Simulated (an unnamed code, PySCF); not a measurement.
CH5AlAsFO, SMILES [Al]([O]C)([AsH2])[F]. Atoms are numbered in the order given.

```xyz
10

Al    -0.1512     0.5498    -0.3281
As     0.5801    -0.8205     1.5225
H     -0.5498    -1.8131     1.2390
H     -0.2807    -0.0044     2.4899
F     -0.2395     2.2100    -0.1735
O     -0.4818    -0.1610    -1.8209
C     -0.8621     0.1603    -3.1287
H     -0.1055    -0.2001    -3.8483
H     -1.8202    -0.3274    -3.3825
H     -0.9843     1.2486    -3.2814
```
Charge 0, spin multiplicity 1.

Geometry: B3LYP-D3(BJ)/def2-SVP. The structure was generated by enumeration; whether it is a known compound was not checked. One conformer was computed; it need not be the lowest.

Two levels are set side by side: PBE-D3(BJ)/def2-SVP (unnamed code) and B3LYP-D3(BJ)/def2-SVP (unnamed code). Each level has its own optimised geometry; the coordinates shown are those of the second. Frequencies come from the Hessian of PySCF at each geometry. Differences are taken from unrounded values.

| quantity | B3LYP-D3(BJ) | PBE-D3(BJ) | PBE-D3(BJ) minus B3LYP-D3(BJ) |
|---|---|---|---|
| mean bond length (Å) | 1.505 | 1.515 | 0.010 |
| bond Al1–As2 (Å) | 2.416 | 2.421 | 0.005 |
| bond Al1–F5 (Å) | 1.670 | 1.683 | 0.013 |
| bond Al1–O6 (Å) | 1.686 | 1.703 | 0.017 |
| bond O6–C7 (Å) | 1.399 | 1.404 | 0.005 |
| bond As2–H3 (Å) | 1.531 | 1.541 | 0.011 |
| bond As2–H4 (Å) | 1.531 | 1.542 | 0.011 |
| bond C7–H8 (Å) | 1.105 | 1.113 | 0.008 |
| bond C7–H9 (Å) | 1.105 | 1.113 | 0.008 |
| bond C7–H10 (Å) | 1.106 | 1.114 | 0.008 |
| highest harmonic wavenumber (cm⁻¹) | 3068 | 3002 | -66 |
| mean harmonic wavenumber (cm⁻¹) | 1102 | 1071 | -31 |
| zero-point energy (kcal/mol) | 37.80 | 36.74 | -1.07 |

GGA bonds tend to be longer and softer than those of functionals with exact exchange. Differences between two approximate levels are no errors against the true value.
